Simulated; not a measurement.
DFT, PBE, plane waves, the program's default PAW files: MoS2, atoms displaced (from the phase in space group 194, mp-2815) (S4Mo2), 6 atoms, spin-polarised from a ferromagnetic start (2 μB on Mo), ending non-magnetic. Basis and mesh were picked for this test and aren't claimed converged.

| Quantity | Value |
|---|---|
| cell | 3.19, 3.19, 13.38 Å; 90, 90, 120° |
| distance to the nearest atom | 2.32 to 2.41 Å |
| task | single point |
| k mesh | 6×6×2 |
| hamiltonian.xc | pbe |
| kind of files | paw |
| scf.occupations.method | fermi_dirac |
| scf.occupations.width | 0.05 eV |
| output.forces | true |
| magnetization.spin_polarized | true |
| binding of workers (--pin) | off |
| k-point pools (--kpoint-pools) | 1 |
| memory maximum (--max-ram) | 8GiB |
| accuracy | medium (default) |
| basis.precision | auto (default) |
| basis.xc_grid | 2 (default) |
| scf.eigensolver.kind | auto (default) |
| scf.mixing.algorithm | auto (default) |
| scf.mixing.preconditioner | auto (default) |
| scf.convergence.dr2_threshold | 1e-07 (default) |
| scf.lower_state_search | light (default) |
| k-points after symmetry (for each spin) | 40 |
| bands at the start | 34 |
| electrons | 52 |
| plane waves at Γ | 2325 |
| cutoff (eV) | 420 |
| FFT grid | 24×24×90 |
| symmetry operations | 1 |

One run each. The counts of a restarted run leave out the earlier run.

All on 4 threads. Base settings, kept where nothing else is said: earlier_run = none (default) (scf.initial_density.chi_scale, scf.initial_density.normalization, checkpoint.read, checkpoint.density_extrapolation, kpoints.initial_grid not set). The settings tried:
- checkpoint.read = first.ck, earlier_run = first_atom_moved_ang=0.1 orbitals_saved=false
- checkpoint.read = first.ck, earlier_run = first_atom_moved_ang=0.03 orbitals_saved=false
- checkpoint.read = first.ck, earlier_run = first_atom_moved_ang=0 orbitals_saved=false kpoints.mp_grid.grid=3×3×1
- checkpoint.read = first.ck, earlier_run = first_atom_moved_ang=0 orbitals_saved=true scf.convergence.dr2_threshold=0.001
- checkpoint.read = first.ck, earlier_run = first_atom_moved_ang=0.1 orbitals_saved=false, checkpoint.density_extrapolation = follow_atoms
- checkpoint.read = first.ck, earlier_run = first_atom_moved_ang=0.1 orbitals_saved=false, checkpoint.density_extrapolation = none
- scf.initial_density.chi_scale = 0.1
- kpoints.initial_grid = auto
- checkpoint.read = first.ck, earlier_run = first_atom_moved_ang=0 orbitals_saved=false scf.convergence.dr2_threshold=0.001
- checkpoint.read = first.ck, earlier_run = first_atom_moved_ang=0.03 orbitals_saved=true, checkpoint.density_extrapolation = none
- checkpoint.read = first.ck, earlier_run = first_atom_moved_ang=0.3 orbitals_saved=false
- scf.initial_density.chi_scale = 0, scf.initial_density.normalization = cell
- the base settings
- checkpoint.read = first.ck, earlier_run = first_atom_moved_ang=0 orbitals_saved=false hamiltonian.xc=lda

Question: Predict which of these converge in the fewest SCF iterations (all cycles of the run, searches included).

Answer: Fewest SCF iterations (all cycles of the run, searches included), with those close behind: checkpoint.read = first.ck, earlier_run = first_atom_moved_ang=0 orbitals_saved=true scf.convergence.dr2_threshold=0.001 (2); checkpoint.read = first.ck, earlier_run = first_atom_moved_ang=0 orbitals_saved=false scf.convergence.dr2_threshold=0.001 (3). Most among those that reach the base run's result: kpoints.initial_grid = auto (24). All converged.

```
setting                                                                                                                                   SCF iterations (all cycles of the run, searches included)  applications of H to a band        end
----------------------------------------------------------------------------------------------------------------------------------------  ---------------------------------------------------------  ---------------------------  ---------
checkpoint.read = first.ck, earlier_run = first_atom_moved_ang=0 orbitals_saved=true scf.convergence.dr2_threshold=0.001                                                                          2                        14290  converged
checkpoint.read = first.ck, earlier_run = first_atom_moved_ang=0 orbitals_saved=false scf.convergence.dr2_threshold=0.001                                                                         3                        36299  converged
checkpoint.read = first.ck, earlier_run = first_atom_moved_ang=0.03 orbitals_saved=false                                                                                                          7                        44581  converged
checkpoint.read = first.ck, earlier_run = first_atom_moved_ang=0.1 orbitals_saved=false                                                                                                           9                        49734  converged
checkpoint.read = first.ck, earlier_run = first_atom_moved_ang=0 orbitals_saved=false hamiltonian.xc=lda                                                                                          9                        49560  converged
checkpoint.read = first.ck, earlier_run = first_atom_moved_ang=0 orbitals_saved=false kpoints.mp_grid.grid=3×3×1                                                                                  9                        57580  converged
checkpoint.read = first.ck, earlier_run = first_atom_moved_ang=0.3 orbitals_saved=false                                                                                                          10                        53351  converged
checkpoint.read = first.ck, earlier_run = first_atom_moved_ang=0.1 orbitals_saved=false, checkpoint.density_extrapolation = follow_atoms                                                         11                        70851  converged
the base settings                                                                                                                                                                                12                        63852  converged
scf.initial_density.chi_scale = 0.1                                                                                                                                                              12                        63852  converged
scf.initial_density.chi_scale = 0, scf.initial_density.normalization = cell                                                                                                                      12                        63852  converged
checkpoint.read = first.ck, earlier_run = first_atom_moved_ang=0.03 orbitals_saved=true, checkpoint.density_extrapolation = none                                                                 12                        60286  converged
checkpoint.read = first.ck, earlier_run = first_atom_moved_ang=0.1 orbitals_saved=false, checkpoint.density_extrapolation = none                                                                 13                        65687  converged
kpoints.initial_grid = auto                                                                                                                                                                      24                        71908  converged
```

Keys are those of the program.
